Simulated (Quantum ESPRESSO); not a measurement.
Field gradients of K₃ScBr₆ from PBE PAW (JTH datasets; density from pw.x of a modified build of Quantum ESPRESSO, gradients reconstructed from it by a script), 20 Ha, k-mesh 4×4×4 through Γ:

```
CELL_PARAMETERS angstrom
      0.00000     5.69843     5.69843
      5.69843     0.00000     5.69843
      5.69843     5.69843     0.00000
ATOMIC_POSITIONS crystal
  K  0.75000 0.75000 0.75000
  K  0.25000 0.25000 0.25000
  K  0.50000 0.50000 0.50000
  Sc 0.00000 0.00000 0.00000
  Br 0.76852 0.23148 0.23148
  Br 0.23148 0.76852 0.76852
  Br 0.23148 0.76852 0.23148
  Br 0.76852 0.23148 0.76852
  Br 0.23148 0.23148 0.76852
  Br 0.76852 0.76852 0.23148
```
The cell comes from the Materials Project (a computed structure). It is K3ScBr6 in Fm-3m; whether this form has been observed was not checked. Stability against distortions was not tested. The run has no spin polarisation.

Vzz is the sum of three terms, each taken along its main axis: the smooth valence density, the ions (nucleus and frozen core) with the augmentation charges of all other spheres, and the all-electron minus smooth density in the atom's own sphere. The split hangs on the datasets.  Cores are frozen. Against all-electron runs on small test molecules, this scheme's |Vzz| missed by −5 % on Br.

```
site                          smooth valence density  ions and other spheres  own sphere  Vzz (a.u.)
----------------------------  ----------------------  ----------------------  ----------  ----------
Br (atoms 5, 6, 7, 8, 9, 10)                  -0.168                   0.193           …           …
```

Task: What belongs in the gaps?

Result: 
- Br (atoms 5, 6, 7, 8, 9, 10), own sphere: 1.010
- Br (atoms 5, 6, 7, 8, 9, 10), Vzz (a.u.): 1.036
